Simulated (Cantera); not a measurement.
Cantera run:

```python
import numpy as np
import cantera as ct

gas_names = """
    LiF N F2
""".split()
cond_names = """
    Li3N(s)
""".split()


# ... load() reads the species with a 1 bar reference pressure and builds the phases ...
species = {s.name: s for s in load("nasa_gas.yaml", gas_names) + load("nasa_condensed.yaml", cond_names)}
# Each term lists the table entries of one substance; the one whose range holds T is used.
reactions = {
    '6 LiF(g) + 2 N(g) = 2 Li3N + 3 F2(g)':
        [(-6, ['LiF']), (-2, ['N']), (2, ['Li3N(s)']), (3, ['F2'])],
}


def pick(names, T):
    return next(species[n] for n in names if species[n].thermo.min_temp <= T <= species[n].thermo.max_temp)


results = []
for label, terms in reactions.items():
    print(label)
    print("     T/K   dH/kJ  dS/(J/K)   dG/kJ   log10 K")
    for T in [650, 700, 750, 800, 850, 900, 950, 1000, 1050]:
        used = [(nu, pick(names, T)) for nu, names in terms]
        dH = sum(nu * s.thermo.h(T) for nu, s in used) / 1e6
        dS = sum(nu * s.thermo.s(T) for nu, s in used) / 1e3
        dG = dH - T * dS / 1e3
        logK = -dG * 1e6 / (ct.gas_constant * T * np.log(10))
        results.append((label, T, dH, dS, dG, logK, [s.name for _, s in used]))
        print(f"{T:8g} {dH:8.1f} {dS:8.1f} {dG:8.1f} {logK:8.2f}")
```

It prints:

```
6 LiF(g) + 2 N(g) = 2 Li3N + 3 F2(g)
     T/K   dH/kJ  dS/(J/K)   dG/kJ   log10 K
     650    786.3   -742.1   1268.7  -101.95
     700    790.3   -736.2   1305.6   -97.42
     750    794.6   -730.3   1342.3   -93.48
     800    799.3   -724.2   1378.6   -90.01
     850    804.5   -717.9   1414.7   -86.94
     900    810.0   -711.6   1450.4   -84.18
     950    815.9   -705.2   1485.9   -81.70
    1000    822.3   -698.7   1521.0   -79.45
    1050    829.0   -692.2   1555.7   -77.39
```

Source: NASA polynomial tables (part measured, part estimated), evaluated in Cantera. Condensed species are held in their standard states even where they would react or evaporate.
